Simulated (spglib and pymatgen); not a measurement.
The cell below is in an arbitrary setting: basis, origin, orientation and order of atoms are not standard.

```
CELL_PARAMETERS angstrom
      5.00738   -10.23285     4.92851
      7.00771    13.04725     5.52790
    -16.39558     3.59153    -7.14714
ATOMIC_POSITIONS crystal
  Br 0.32395 0.92787 0.06715
  Br 0.95018 0.51652 0.89891
  Br 0.36998 0.05168 0.31871
  Br 0.69526 0.76160 0.64399
  Br 0.63492 0.22644 0.08365
  Br 0.50307 0.76131 0.74627
  Br 0.34751 0.51681 0.00177
  Br 0.68095 0.35025 0.33521
  Br 0.96016 0.05168 0.40889
  Br 0.30964 0.51652 0.75837
  Br 0.56725 0.96263 0.51598
  Br 0.04474 0.22644 0.99347
  Br 0.42011 0.31549 0.36884
  Br 0.58479 0.96263 0.03352
  Br 0.05472 0.76160 0.50345
  Br 0.50183 0.51681 0.65609
  Br 0.16963 0.92787 0.41283
  Br 0.83527 0.35025 0.98953
  Br 0.43765 0.31549 0.88638
  Br 0.65739 0.76131 0.40059
  K  0.11438 0.08186 0.31650
  K  0.76934 0.08186 0.47146
  K  0.23556 0.19626 0.93090
  K  0.22200 0.68948 0.42412
  K  0.12794 0.58864 0.82328
  K  0.78290 0.58864 0.97824
  K  0.87696 0.68948 0.57908
  K  0.89052 0.19626 0.08586
  Sm 0.07493 0.96722 0.02366
  Sm 0.91861 0.31090 0.86734
  Sm 0.92997 0.31090 0.37870
  Sm 0.08629 0.96722 0.53502
```

**Question.** Reduce this cell to its standard setting and name the space group.

**Answer.** Orthorhombic, point group mmm, Pearson symbol oP32; the primitive cell holds 32 atoms. Sites, in one of the equivalent choices of origin:

Space group Pnma (No. 62); a = 13.3686 Å, b = 9.1049 Å, c = 8.4366 Å, α = β = γ = 90.00°

```tsv
atom	site	symmetry	x	y	z
K	8d	1	0.1725	0.0034	0.9462
Sm	4c	.m.	0.0057	0.2500	0.4218
Br	4c	.m.	0.1797	0.2500	0.6275
Br	8d	1	0.0772	0.5445	0.3333
Br	4c	.m.	0.0088	0.2500	0.0736
Br	4c	.m.	0.2951	0.2500	0.1626
```

Coordinates from mp-1211730 of the Materials Project (computed, not measured). Analysis: spglib and pymatgen, 0.01 Å.
